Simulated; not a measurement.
Breaking a bond: NH, triplet.

CASSCF(6,5)/cc-pVTZ.

The active space was taken from AVAS on the full valence shells. The lowest solution found at each distance is kept, so the active orbitals can change their character along the curve. Natural occupation numbers of the active orbitals:

| R / Å | occupations |
|---|---|
| 0.74 | 2.00 1.99 1.00 1.00 0.01 |
| 0.79 | 2.00 1.99 1.00 1.00 0.01 |
| 0.84 | 2.00 1.99 1.00 1.00 0.01 |
| 0.88 | 2.00 1.99 1.00 1.00 0.02 |
| 0.93 | 2.00 1.98 1.00 1.00 0.02 |
| 0.97 | 2.00 1.98 1.00 1.00 0.02 |
| 1.00 | 2.00 1.98 1.00 1.00 0.02 |
| 1.04 | 2.00 1.97 1.00 1.00 0.03 |
| 1.06 | 2.00 1.97 1.00 1.00 0.03 |
| 1.11 | 2.00 1.97 1.00 1.00 0.04 |
| 1.15 | 2.00 1.96 1.00 1.00 0.04 |
| 1.22 | 2.00 1.95 1.00 1.00 0.06 |
| 1.29 | 2.00 1.93 1.00 1.00 0.07 |
| 1.37 | 2.00 1.91 1.00 1.00 0.09 |
| 1.50 | 2.00 1.86 1.00 1.00 0.14 |
| 1.63 | 2.00 1.79 1.00 1.00 0.21 |
| 1.80 | 2.00 1.68 1.00 1.00 0.33 |
| 2.01 | 2.00 1.52 1.00 1.00 0.49 |
| 2.24 | 2.00 1.36 1.00 1.00 0.64 |
| 2.55 | 2.00 1.22 1.00 1.00 0.78 |
| 2.97 | 2.00 1.11 1.00 1.00 0.89 |
| 3.44 | 2.00 1.05 1.00 1.00 0.95 |
